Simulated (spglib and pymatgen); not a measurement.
Space group I-43d (No. 220); a = b = c = 9.9830 Å, α = β = γ = 90.00°

```csv
atom,site,symmetry,x,y,z
Pr,12a,-4..,0.0000,0.2500,0.3750
Sb,16c,.3.,0.0788,0.0788,0.0788
Pt,12b,-4..,0.1250,0.5000,0.2500
```

Q: List all atoms of the conventional cell.

A: 40 atoms, in fractional coordinates:

```json
[
 {"atom": "Pr", "x": "0.0000", "y": "0.2500", "z": "0.3750"},
 {"atom": "Pr", "x": "0.0000", "y": "0.7500", "z": "0.1250"},
 {"atom": "Pr", "x": "0.1250", "y": "0.0000", "z": "0.7500"},
 {"atom": "Pr", "x": "0.2500", "y": "0.3750", "z": "0.0000"},
 {"atom": "Pr", "x": "0.2500", "y": "0.6250", "z": "0.5000"},
 {"atom": "Pr", "x": "0.3750", "y": "0.0000", "z": "0.2500"},
 {"atom": "Pr", "x": "0.5000", "y": "0.2500", "z": "0.6250"},
 {"atom": "Pr", "x": "0.5000", "y": "0.7500", "z": "0.8750"},
 {"atom": "Pr", "x": "0.6250", "y": "0.5000", "z": "0.2500"},
 {"atom": "Pr", "x": "0.7500", "y": "0.1250", "z": "0.0000"},
 {"atom": "Pr", "x": "0.7500", "y": "0.8750", "z": "0.5000"},
 {"atom": "Pr", "x": "0.8750", "y": "0.5000", "z": "0.7500"},
 {"atom": "Sb", "x": "0.0788", "y": "0.0788", "z": "0.0788"},
 {"atom": "Sb", "x": "0.0788", "y": "0.9212", "z": "0.4212"},
 {"atom": "Sb", "x": "0.1712", "y": "0.3288", "z": "0.6712"},
 {"atom": "Sb", "x": "0.1712", "y": "0.6712", "z": "0.8288"},
 {"atom": "Sb", "x": "0.3288", "y": "0.3288", "z": "0.3288"},
 {"atom": "Sb", "x": "0.3288", "y": "0.6712", "z": "0.1712"},
 {"atom": "Sb", "x": "0.4212", "y": "0.0788", "z": "0.9212"},
 {"atom": "Sb", "x": "0.4212", "y": "0.9212", "z": "0.5788"},
 {"atom": "Sb", "x": "0.5788", "y": "0.4212", "z": "0.9212"},
 {"atom": "Sb", "x": "0.5788", "y": "0.5788", "z": "0.5788"},
 {"atom": "Sb", "x": "0.6712", "y": "0.1712", "z": "0.3288"},
 {"atom": "Sb", "x": "0.6712", "y": "0.8288", "z": "0.1712"},
 {"atom": "Sb", "x": "0.8288", "y": "0.1712", "z": "0.6712"},
 {"atom": "Sb", "x": "0.8288", "y": "0.8288", "z": "0.8288"},
 {"atom": "Sb", "x": "0.9212", "y": "0.4212", "z": "0.0788"},
 {"atom": "Sb", "x": "0.9212", "y": "0.5788", "z": "0.4212"},
 {"atom": "Pt", "x": "0.0000", "y": "0.2500", "z": "0.8750"},
 {"atom": "Pt", "x": "0.0000", "y": "0.7500", "z": "0.6250"},
 {"atom": "Pt", "x": "0.1250", "y": "0.5000", "z": "0.2500"},
 {"atom": "Pt", "x": "0.2500", "y": "0.1250", "z": "0.5000"},
 {"atom": "Pt", "x": "0.2500", "y": "0.8750", "z": "0.0000"},
 {"atom": "Pt", "x": "0.3750", "y": "0.5000", "z": "0.7500"},
 {"atom": "Pt", "x": "0.5000", "y": "0.2500", "z": "0.1250"},
 {"atom": "Pt", "x": "0.5000", "y": "0.7500", "z": "0.3750"},
 {"atom": "Pt", "x": "0.6250", "y": "0.0000", "z": "0.7500"},
 {"atom": "Pt", "x": "0.7500", "y": "0.3750", "z": "0.5000"},
 {"atom": "Pt", "x": "0.7500", "y": "0.6250", "z": "0.0000"},
 {"atom": "Pt", "x": "0.8750", "y": "0.0000", "z": "0.2500"}
]
```

Coordinates from mp-1105663 of the Materials Project (computed, not measured). Worked out with spglib and pymatgen to 0.01 Å.
